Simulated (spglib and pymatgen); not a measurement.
# Yb(GaSe$_{2}$)$_{2}$ structure problem

This cell was written in a non-standard basis with a shifted origin.

```cif
data_Ga4Se8Yb2
_chemical_formula_sum 'Ga4 Se8 Yb2'
_space_group_name_H-M_alt 'P 1'
_space_group_IT_number 1
_cell_length_a 6.16623
_cell_length_b 10.66496
_cell_length_c 6.16623
_cell_angle_alpha 90.000
_cell_angle_beta 61.804
_cell_angle_gamma 90.000
loop_
_space_group_symop_operation_xyz
  'x, y, z'
loop_
_atom_site_label
_atom_site_type_symbol
_atom_site_fract_x
_atom_site_fract_y
_atom_site_fract_z
_atom_site_occupancy
Ga1 Ga 0.74474 0.32343 0.50888 1
Ga2 Ga 0.21640 0.82343 0.98054 1
Ga3 Ga 0.21242 0.32343 0.98452 1
Ga4 Ga 0.74076 0.82343 0.51286 1
Se1 Se 0.97858 0.14693 0.24670 1
Se2 Se 0.47858 0.64693 0.74670 1
Se3 Se 0.32563 0.32343 0.54923 1
Se4 Se 0.47858 0.99993 0.74670 1
Se5 Se 0.63153 0.32343 0.94417 1
Se6 Se 0.78111 0.82343 0.09375 1
Se7 Se 0.97858 0.49993 0.24670 1
Se8 Se 0.17605 0.82343 0.39965 1
Yb1 Yb 0.47858 0.57343 0.24670 1
Yb2 Yb 0.47858 0.07343 0.24670 1
```

### Question
Determine the space group and list the independent atoms.

### Answer
Orthorhombic, point group mmm, Pearson symbol oS28; the primitive cell holds 14 atoms. Sites, in one of the equivalent choices of origin:

Space group Cccm (No. 66); a = 6.334 Å, b = 10.582 Å, c = 10.665 Å, α = 90.00°, β = 90.00°, γ = 90.00°

```
atom  site  symmetry       x       y       z
----  ----  --------  ------  ------  ------
Yb      4b       222  0.0000  0.5000  0.2500
Ga      8l       ..m  0.0020  0.2358  0.0000
Se      8l       ..m  0.2277  0.5748  0.0000
Se      8k       ..2  0.2500  0.2500  0.1765
```

The structure is the DFT-relaxed one (GGA, GGA+U or r2SCAN) of Materials Project entry mp-1104171. By spglib and pymatgen, symprec 0.01 Å.
